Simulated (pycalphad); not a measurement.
All values are pycalphad results on the COST 507 light-alloy database (1999) (1 atm), not direct measurements. The database dates from 1999; later assessments differ in places, in temperatures and in the compounds included. Phase fractions are per mole of atoms.

**Question.** Give the equilibrium state of Al-0.25W (at.%) at 850 K.

**Answer.** 
```
T = 850.00 K, P = 101325 Pa, N = 1 mol of atoms
G = -33115 J/mol, H = 15234 J/mol, S = 56.88 J/(mol K)  (SER reference)
chemical potentials (J/mol): Al -32972, W -90550
phase             fraction      x(Al)       x(W)
FCC_A1              0.9694     0.9998   0.000153
AL12W               0.0306     0.9231     0.0769
```

**Question.** Give the equilibrium state of Al-0.25W (at.%) at 970 K.

**Answer.** 
```
T = 970.00 K, P = 101325 Pa, N = 1 mol of atoms
G = -40611 J/mol, H = 29721 J/mol, S = 72.51 J/(mol K)  (SER reference)
chemical potentials (J/mol): Al -40483, W -91760
phase             fraction      x(Al)       x(W)
LIQUID              0.9867     0.9997   0.000293
AL5W                0.0133     0.8333     0.1667
```

Database names, with the compositions (at.%) that they take in these runs: AL5W: Al 83 W 17; AL12W: Al 92 W 8. FCC_A1 is fcc.
